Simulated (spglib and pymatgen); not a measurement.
**LaCeAl₄: a form to analyse**

Space group F-43m (No. 216); a = 8.028 Å, b = 8.028 Å, c = 8.028 Å, α = 90.00°, β = 90.00°, γ = 90.00°

```csv
atom,site,symmetry,x,y,z
La,4a,-43m,0.0000,0.0000,0.0000
Ce,4d,-43m,0.7500,0.7500,0.7500
Al,16e,.3m,0.3753,0.3753,0.3753
```

Q: List the spots of the zero-order Laue zone for the beam along [011].

A: one of each Friedel pair, out to 0.65 1/Å (kinematic intensities, thin crystal, no double diffraction; above 0.5 % of the strongest):

```csv
hkl,g (1/Å),d (Å),I (%)
1 1 -1,0.216,4.635,26
1 -1 1,0.216,4.635,26
0 2 -2,0.352,2.838,100
3 1 -1,0.413,2.421,80
3 -1 1,0.413,2.421,80
2 2 -2,0.431,2.317,28
2 -2 2,0.431,2.317,28
400,0.498,2.007,8.1
1 3 -3,0.543,1.842,7.5
1 -3 3,0.543,1.842,7.5
4 2 -2,0.610,1.639,35
4 -2 2,0.610,1.639,35
5 1 -1,0.647,1.545,30
5 -1 1,0.647,1.545,30
3 3 -3,0.647,1.545,30
3 -3 3,0.647,1.545,30
```

The structure is the DFT-relaxed one (GGA, GGA+U or r2SCAN) of Materials Project entry mp-1222920. By spglib and pymatgen, symprec 0.01 Å.
